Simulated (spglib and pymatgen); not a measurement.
Ti2NiH in Fd-3m

Space group Fd-3m, origin choice 1 (No. 227); a = 11.436 Å, b = 11.436 Å, c = 11.436 Å, α = 90.00°, β = 90.00°, γ = 90.00°

```
atom  site  symmetry       x       y       z
----  ----  --------  ------  ------  ------
Ti     48f      2.mm  0.0000  0.0000  0.3099
Ti     16c      .-3m  0.1250  0.1250  0.1250
Ni     32e       .3m  0.3402  0.3402  0.3402
H      16d      .-3m  0.6250  0.6250  0.6250
H       8b      -43m  0.5000  0.5000  0.5000
H       8a      -43m  0.0000  0.0000  0.0000
```

Question: Decompose the zone-centre vibrations into irreducible representations and say which are IR or Raman active.

Answer: Point group m-3m, 32 atoms in the primitive cell, 96 modes. Γ = 2A1g + 2Eg + 3T1g + 7T2g + 4A2u + 4Eu + 11T1u + 5T2u. Acoustic: T1u. IR active: 10T1u. Raman active: 2A1g + 2Eg + 7T2g. Silent: 3T1g + 4A2u + 4Eu + 5T2u. (Labels as in phonopy's character tables, standard setting.)

Structure: Materials Project mp-644259, relaxed with DFT. Worked out with spglib and pymatgen to 0.01 Å.
